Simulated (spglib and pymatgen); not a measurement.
Film: TiBi2O5, Cmc2₁ (No. 36), a = 15.8474 Å, b = 5.5821 Å, c = 5.5181 Å, α = β = γ = 90.00°.

Substrate: Si, Fd-3m, origin choice 1 (No. 227), a = b = c = 5.4437 Å, α = β = γ = 90.00°; face (110).

How well do low-index faces of TiBi2O5 match Si (110)? Give a small common cell within about 3 % in length and 1 % in angle.

One answer among several that fit: lattice matching after Zur and McGill, cells up to 250 Å², about 3 % in length and 1 % in angle, strain as put on the film; geometry alone, chemistry at the interface ignored.

```json
[
 {"film face": "(100)", "film meshes": "5", "substrate meshes": "7", "area (Å²)": "146.7", "side 1 (Å)": "5.44", "side 2 (Å)": "26.94", "angle (°)": "90.0", "strain 1 (%)": "-2.5", "strain 2 (%)": "-2.3"},
 {"film face": "(010)", "film meshes": "1", "substrate meshes": "4", "area (Å²)": "83.8", "side 1 (Å)": "5.44", "side 2 (Å)": "15.40", "angle (°)": "90.0", "strain 1 (%)": "-1.3", "strain 2 (%)": "-2.8"},
 {"film face": "(001)", "film meshes": "2", "substrate meshes": "4", "area (Å²)": "83.8", "side 1 (Å)": "5.44", "side 2 (Å)": "15.40", "angle (°)": "90.0", "strain 1 (%)": "-2.5", "strain 2 (%)": "-2.8"},
 {"film face": "(110)", "film meshes": "5", "substrate meshes": "11", "area (Å²)": "230.5", "side 1 (Å)": "5.44", "side 2 (Å)": "42.34", "angle (°)": "90.0", "strain 1 (%)": "-1.3", "strain 2 (%)": "+0.8"}
]
```

Si: Structure: Materials Project mp-149, relaxed with DFT.

Structure: Materials Project mp-752676, relaxed with DFT. Worked out with spglib and pymatgen to 0.01 Å.
